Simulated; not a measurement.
A set of cells, compared by their band gap.

Cell A: SiC (4H, P6₃mc), 200 atoms in the cell, the relaxed perfect crystal repeated, atoms not moved again, k-point mesh 2×2×2 on the run's own vectors.

Cell B: a supercell of 200 sites of SiC (4H, P6₃mc) with Si on a C site (4 Si at 2.15 Å); spin state with PBE: run without spin, k-point mesh 2×2×2.
```yaml
crystal:
  lattice:
    - [15.47048, 0.00000, 0.00000]
    - [-7.73524, 13.39783, 0.00000]
    - [0.00000, 0.00000, 10.12928]
  atoms:
    - { symbol: Si, position: [0.13282, 0.06586, 0.93738] }
    - { symbol: Si, position: [0.06349, 0.13014, 0.43837] }
    - { symbol: Si, position: [0.99965, 0.99953, 0.68763] }
    - { symbol: Si, position: [0.99963, 0.99962, 0.18732] }
    - { symbol: C, position: [0.13287, 0.06599, 0.74935] }
    - { symbol: C, position: [0.06557, 0.13250, 0.25003] }
    - { symbol: C, position: [0.99848, 0.99830, 0.50079] }
    - { symbol: C, position: [0.99976, 0.99973, 0.00041] }
    - { symbol: Si, position: [0.13301, 0.26650, 0.93807] }
    - { symbol: Si, position: [0.06349, 0.33335, 0.43837] }
    - { symbol: Si, position: [0.99972, 0.19986, 0.68753] }
    - { symbol: Si, position: [0.99953, 0.19976, 0.18773] }
    - { symbol: C, position: [0.13314, 0.26657, 0.74962] }
    - { symbol: C, position: [0.06557, 0.33307, 0.25003] }
    - { symbol: C, position: [0.99915, 0.19958, 0.50053] }
    - { symbol: C, position: [0.99975, 0.19987, 0.00059] }
    - { symbol: Si, position: [0.13282, 0.46696, 0.93738] }
    - { symbol: Si, position: [0.06639, 0.53341, 0.43792] }
    - { symbol: Si, position: [0.99965, 0.40012, 0.68763] }
    - { symbol: Si, position: [0.99963, 0.40000, 0.18732] }
    - { symbol: C, position: [0.13287, 0.46688, 0.74935] }
    - { symbol: C, position: [0.06656, 0.53330, 0.24951] }
    - { symbol: C, position: [0.99848, 0.40017, 0.50079] }
    - { symbol: C, position: [0.99976, 0.40003, 0.00041] }
    - { symbol: Si, position: [0.13325, 0.66675, 0.93786] }
    - { symbol: Si, position: [0.06667, 0.73333, 0.43798] }
    - { symbol: Si, position: [0.00005, 0.60009, 0.68758] }
    - { symbol: Si, position: [0.00004, 0.60008, 0.18753] }
    - { symbol: C, position: [0.13327, 0.66673, 0.74954] }
    - { symbol: C, position: [0.06667, 0.73333, 0.24961] }
    - { symbol: C, position: [0.00010, 0.60021, 0.50054] }
    - { symbol: C, position: [0.00004, 0.60007, 0.00055] }
    - { symbol: Si, position: [0.13325, 0.86650, 0.93786] }
    - { symbol: Si, position: [0.06639, 0.93297, 0.43792] }
    - { symbol: Si, position: [0.00005, 0.79995, 0.68758] }
    - { symbol: Si, position: [0.00004, 0.79996, 0.18753] }
    - { symbol: C, position: [0.13327, 0.86654, 0.74954] }
    - { symbol: C, position: [0.06656, 0.93326, 0.24951] }
    - { symbol: C, position: [0.00010, 0.79990, 0.50054] }
    - { symbol: C, position: [0.00004, 0.79996, 0.00055] }
    - { symbol: Si, position: [0.33304, 0.06586, 0.93738] }
    - { symbol: Si, position: [0.26633, 0.13267, 0.43731] }
    - { symbol: Si, position: [0.19986, 0.99972, 0.68726] }
    - { symbol: Si, position: [0.19991, 0.99982, 0.18752] }
    - { symbol: C, position: [0.33312, 0.06599, 0.74935] }
    - { symbol: C, position: [0.26671, 0.13342, 0.24900] }
    - { symbol: C, position: [0.19976, 0.99952, 0.50025] }
    - { symbol: C, position: [0.19985, 0.99970, 0.00046] }
    - { symbol: Si, position: [0.33221, 0.26442, 0.94251] }
    - { symbol: Si, position: [0.24835, 0.32417, 0.42993] }
    - { symbol: Si, position: [0.19945, 0.19948, 0.68823] }
    - { symbol: Si, position: [0.19821, 0.19835, 0.18621] }
    - { symbol: C, position: [0.33159, 0.26318, 0.75644] }
    - { symbol: C, position: [0.26321, 0.33161, 0.24397] }
    - { symbol: C, position: [0.19488, 0.19476, 0.50069] }
    - { symbol: C, position: [0.19848, 0.19858, 0.00077] }
    - { symbol: Si, position: [0.33221, 0.46779, 0.94251] }
    - { symbol: Si, position: [0.26633, 0.53367, 0.43731] }
    - { symbol: Si, position: [0.19945, 0.39998, 0.68823] }
    - { symbol: Si, position: [0.19821, 0.39985, 0.18621] }
    - { symbol: C, position: [0.33159, 0.46841, 0.75644] }
    - { symbol: C, position: [0.26671, 0.53329, 0.24900] }
    - { symbol: C, position: [0.19488, 0.40013, 0.50069] }
    - { symbol: C, position: [0.19848, 0.39991, 0.00077] }
    - { symbol: Si, position: [0.33304, 0.66718, 0.93738] }
    - { symbol: Si, position: [0.26659, 0.73361, 0.43792] }
    - { symbol: Si, position: [0.19986, 0.60014, 0.68726] }
    - { symbol: Si, position: [0.19991, 0.60009, 0.18752] }
    - { symbol: C, position: [0.33312, 0.66713, 0.74935] }
    - { symbol: C, position: [0.26670, 0.73344, 0.24951] }
    - { symbol: C, position: [0.19976, 0.60024, 0.50025] }
    - { symbol: C, position: [0.19985, 0.60015, 0.00046] }
    - { symbol: Si, position: [0.33321, 0.86661, 0.93793] }
    - { symbol: Si, position: [0.26659, 0.93297, 0.43792] }
    - { symbol: Si, position: [0.19991, 0.79995, 0.68758] }
    - { symbol: Si, position: [0.19992, 0.79996, 0.18753] }
    - { symbol: C, position: [0.33310, 0.86655, 0.74992] }
    - { symbol: C, position: [0.26670, 0.93326, 0.24951] }
    - { symbol: C, position: [0.19979, 0.79990, 0.50054] }
    - { symbol: C, position: [0.19993, 0.79996, 0.00055] }
    - { symbol: Si, position: [0.53332, 0.06656, 0.93788] }
    - { symbol: Si, position: [0.46665, 0.13014, 0.43837] }
    - { symbol: Si, position: [0.39988, 0.99953, 0.68763] }
    - { symbol: Si, position: [0.40000, 0.99962, 0.18732] }
    - { symbol: C, position: [0.53329, 0.06657, 0.74956] }
    - { symbol: C, position: [0.46693, 0.13250, 0.25003] }
    - { symbol: C, position: [0.39983, 0.99830, 0.50079] }
    - { symbol: C, position: [0.39997, 0.99973, 0.00041] }
    - { symbol: Si, position: [0.53350, 0.26650, 0.93807] }
    - { symbol: Si, position: [0.47583, 0.32417, 0.42993] }
    - { symbol: Si, position: [0.40002, 0.19948, 0.68823] }
    - { symbol: Si, position: [0.40015, 0.19835, 0.18621] }
    - { symbol: C, position: [0.53343, 0.26657, 0.74962] }
    - { symbol: C, position: [0.46839, 0.33161, 0.24397] }
    - { symbol: C, position: [0.39987, 0.19476, 0.50069] }
    - { symbol: C, position: [0.40009, 0.19858, 0.00077] }
    - { symbol: Si, position: [0.53558, 0.46779, 0.94251] }
    - { symbol: Si, position: [0.47583, 0.55165, 0.42993] }
    - { symbol: Si, position: [0.40000, 0.40000, 0.71525] }
    - { symbol: Si, position: [0.40000, 0.40000, 0.19030] }
    - { symbol: C, position: [0.53682, 0.46841, 0.75644] }
    - { symbol: C, position: [0.46839, 0.53679, 0.24397] }
    - { symbol: Si, position: [0.40000, 0.40000, 0.50280] }
    - { symbol: C, position: [0.40000, 0.40000, 0.00207] }
    - { symbol: Si, position: [0.53350, 0.66699, 0.93807] }
    - { symbol: Si, position: [0.46665, 0.73651, 0.43837] }
    - { symbol: Si, position: [0.40002, 0.60055, 0.68823] }
    - { symbol: Si, position: [0.40015, 0.60179, 0.18621] }
    - { symbol: C, position: [0.53343, 0.66686, 0.74962] }
    - { symbol: C, position: [0.46693, 0.73443, 0.25003] }
    - { symbol: C, position: [0.39987, 0.60512, 0.50069] }
    - { symbol: C, position: [0.40009, 0.60152, 0.00077] }
    - { symbol: Si, position: [0.53332, 0.86676, 0.93788] }
    - { symbol: Si, position: [0.46676, 0.93338, 0.43776] }
    - { symbol: Si, position: [0.39988, 0.80035, 0.68763] }
    - { symbol: Si, position: [0.40000, 0.80037, 0.18732] }
    - { symbol: C, position: [0.53329, 0.86672, 0.74956] }
    - { symbol: C, position: [0.46681, 0.93340, 0.24941] }
    - { symbol: C, position: [0.39983, 0.80152, 0.50079] }
    - { symbol: C, position: [0.39997, 0.80024, 0.00041] }
    - { symbol: Si, position: [0.73333, 0.06667, 0.93780] }
    - { symbol: Si, position: [0.66690, 0.13310, 0.43790] }
    - { symbol: Si, position: [0.60002, 0.00001, 0.68752] }
    - { symbol: Si, position: [0.60008, 0.00004, 0.18742] }
    - { symbol: C, position: [0.73333, 0.06667, 0.74947] }
    - { symbol: C, position: [0.66681, 0.13319, 0.24955] }
    - { symbol: C, position: [0.60006, 0.00003, 0.50047] }
    - { symbol: C, position: [0.60006, 0.00003, 0.00043] }
    - { symbol: Si, position: [0.73344, 0.26668, 0.93788] }
    - { symbol: Si, position: [0.66986, 0.33335, 0.43837] }
    - { symbol: Si, position: [0.60014, 0.19986, 0.68753] }
    - { symbol: Si, position: [0.60024, 0.19976, 0.18773] }
    - { symbol: C, position: [0.73343, 0.26671, 0.74956] }
    - { symbol: C, position: [0.66750, 0.33307, 0.25003] }
    - { symbol: C, position: [0.60042, 0.19958, 0.50053] }
    - { symbol: C, position: [0.60013, 0.19987, 0.00059] }
    - { symbol: Si, position: [0.73414, 0.46696, 0.93738] }
    - { symbol: Si, position: [0.66733, 0.53367, 0.43731] }
    - { symbol: Si, position: [0.60052, 0.39998, 0.68823] }
    - { symbol: Si, position: [0.60165, 0.39985, 0.18621] }
    - { symbol: C, position: [0.73401, 0.46688, 0.74935] }
    - { symbol: C, position: [0.66658, 0.53329, 0.24900] }
    - { symbol: C, position: [0.60524, 0.40013, 0.50069] }
    - { symbol: C, position: [0.60142, 0.39991, 0.00077] }
    - { symbol: Si, position: [0.73414, 0.66718, 0.93738] }
    - { symbol: Si, position: [0.66986, 0.73651, 0.43837] }
    - { symbol: Si, position: [0.60052, 0.60055, 0.68823] }
    - { symbol: Si, position: [0.60165, 0.60179, 0.18621] }
    - { symbol: C, position: [0.73401, 0.66713, 0.74935] }
    - { symbol: C, position: [0.66750, 0.73443, 0.25003] }
    - { symbol: C, position: [0.60524, 0.60512, 0.50069] }
    - { symbol: C, position: [0.60142, 0.60152, 0.00077] }
    - { symbol: Si, position: [0.73344, 0.86676, 0.93788] }
    - { symbol: Si, position: [0.66690, 0.93381, 0.43790] }
    - { symbol: Si, position: [0.60014, 0.80028, 0.68753] }
    - { symbol: Si, position: [0.60024, 0.80047, 0.18773] }
    - { symbol: C, position: [0.73343, 0.86672, 0.74956] }
    - { symbol: C, position: [0.66681, 0.93362, 0.24955] }
    - { symbol: C, position: [0.60042, 0.80085, 0.50053] }
    - { symbol: C, position: [0.60013, 0.80025, 0.00059] }
    - { symbol: Si, position: [0.93324, 0.06656, 0.93788] }
    - { symbol: Si, position: [0.86619, 0.13310, 0.43790] }
    - { symbol: Si, position: [0.79999, 0.00001, 0.68752] }
    - { symbol: Si, position: [0.79996, 0.00004, 0.18742] }
    - { symbol: C, position: [0.93328, 0.06657, 0.74956] }
    - { symbol: C, position: [0.86638, 0.13319, 0.24955] }
    - { symbol: C, position: [0.79997, 0.00003, 0.50047] }
    - { symbol: C, position: [0.79997, 0.00003, 0.00043] }
    - { symbol: Si, position: [0.93324, 0.26668, 0.93788] }
    - { symbol: Si, position: [0.86662, 0.33324, 0.43776] }
    - { symbol: Si, position: [0.79999, 0.19998, 0.68752] }
    - { symbol: Si, position: [0.79996, 0.19992, 0.18742] }
    - { symbol: C, position: [0.93328, 0.26671, 0.74956] }
    - { symbol: C, position: [0.86660, 0.33319, 0.24941] }
    - { symbol: C, position: [0.79997, 0.19994, 0.50047] }
    - { symbol: C, position: [0.79997, 0.19994, 0.00043] }
    - { symbol: Si, position: [0.93339, 0.46679, 0.93793] }
    - { symbol: Si, position: [0.86703, 0.53341, 0.43792] }
    - { symbol: Si, position: [0.80047, 0.40012, 0.68763] }
    - { symbol: Si, position: [0.80038, 0.40000, 0.18732] }
    - { symbol: C, position: [0.93345, 0.46690, 0.74992] }
    - { symbol: C, position: [0.86674, 0.53330, 0.24951] }
    - { symbol: C, position: [0.80170, 0.40017, 0.50079] }
    - { symbol: C, position: [0.80027, 0.40003, 0.00041] }
    - { symbol: Si, position: [0.93350, 0.66675, 0.93786] }
    - { symbol: Si, position: [0.86703, 0.73361, 0.43792] }
    - { symbol: Si, position: [0.80028, 0.60014, 0.68726] }
    - { symbol: Si, position: [0.80018, 0.60009, 0.18752] }
    - { symbol: C, position: [0.93346, 0.66673, 0.74954] }
    - { symbol: C, position: [0.86674, 0.73344, 0.24951] }
    - { symbol: C, position: [0.80048, 0.60024, 0.50025] }
    - { symbol: C, position: [0.80030, 0.60015, 0.00046] }
    - { symbol: Si, position: [0.93339, 0.86661, 0.93793] }
    - { symbol: Si, position: [0.86662, 0.93338, 0.43776] }
    - { symbol: Si, position: [0.80047, 0.80035, 0.68763] }
    - { symbol: Si, position: [0.80038, 0.80037, 0.18732] }
    - { symbol: C, position: [0.93345, 0.86655, 0.74992] }
    - { symbol: C, position: [0.86660, 0.93340, 0.24941] }
    - { symbol: C, position: [0.80170, 0.80152, 0.50079] }
    - { symbol: C, position: [0.80027, 0.80024, 0.00041] }
```

All numbers come from an electronic-structure code, plane waves with PAW, its PAW set soft_1, cutoff 500 eV. The structures are at rest with PBE, within the held lattices; other levels are single points on them. Neutral cells; Fermi-Dirac smearing of at most 0.05 eV in the solids, energies taken to zero width. The lattices are those relaxed with PBE, so at other levels the solids can be strained. Larger cells are relaxed from a start prepared with the learned potential CHGNet, on a coarser mesh till forces fall under 0.03 eV/Å, which some starts already meet. No structure search was made; lower ones may exist. Values are for these cell sizes. A dispersion term ran beside these levels; it doesn't touch the electrons. Gaps are highest filled to lowest empty Kohn-Sham level on the run's k-point mesh, states of defects and surfaces included; edges off the mesh make the true gap smaller, and under 0.08 eV counts as none; a gap is called direct where the least direct separation is within 0.02 eV of it.

What does r2SCAN give for the band gap of each cell (eV)?


```tsv
system	r2SCAN
A	2.59
B	2.34
```

With r2SCAN the value of A exceeds that of B by 0.25 eV.
